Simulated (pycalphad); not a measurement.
**Effect of Fe content in Al-Fe**

Computed with pycalphad from the COST 507 light-alloy database (1999), at 1 atm. The database dates from 1999; later assessments differ in places, in temperatures and in the compounds included. Amounts are mole fractions of atoms.

Task: One of these alloys has its liquidus at 1392 K, its solidus at 927 K, and holds AL13FE4 0.72, FCC_A1 0.28 at 675 K. Which?
A. Al-29.77Fe (wt.%)
B. Al-51.6Fe (wt.%)
C. Al-4.31Fe (wt.%)
D. Al-12.36Fe (wt.%)
E. Al-16.13Fe (wt.%)

Result: A, Al-29.77Fe (wt.%). The others: Al-4.31Fe (wt.%), liquidus 1029, solidus 927; Al-12.36Fe (wt.%), liquidus 1207, solidus 927; Al-16.13Fe (wt.%), liquidus 1263, solidus 927; Al-51.6Fe (wt.%), liquidus 1454, solidus 1430

Database names, with the compositions (at.%) that they take in these runs: AL13FE4: Al 76 Fe 24. FCC_A1 is fcc.
